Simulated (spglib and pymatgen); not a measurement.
# TlAsF6: a form to analyse

The cell below is in an arbitrary setting: basis, origin, orientation and order of atoms are not standard.

```
CELL_PARAMETERS angstrom
     -3.72073     2.14816     2.48272
      3.72073    -6.44448     0.00000
      7.44145     0.00000     0.00000
ATOMIC_POSITIONS crystal
  As 0.23482 0.17128 0.88642
  F  0.82424 0.88179 0.96338
  F  0.64540 0.09432 0.08447
  F  0.82424 0.24824 0.68837
  F  0.82424 0.97323 0.59693
  F  0.64540 0.46077 0.80946
  F  0.64540 0.36933 0.17591
  Tl 0.73482 0.67128 0.38642
```

Q: Find the space group, the conventional cell and the occupied Wyckoff positions.

A: Trigonal, point group -3, Pearson symbol hR8; the primitive cell holds 8 atoms. Sites, in one of the equivalent choices of origin:

Space group R-3, hexagonal axes (No. 148); a = 7.4415 Å, b = 7.4415 Å, c = 7.4482 Å, α = 90.00°, β = 90.00°, γ = 120.00°

```csv
atom,site,symmetry,x,y,z
Tl,3a,-3.,0.0000,0.0000,0.0000
As,3b,-3.,0.0000,0.0000,0.5000
F,18f,1,0.2138,0.1526,0.3631
```

Coordinates from mp-555911 of the Materials Project (computed, not measured). (spglib and pymatgen; tolerance 0.01 Å.)
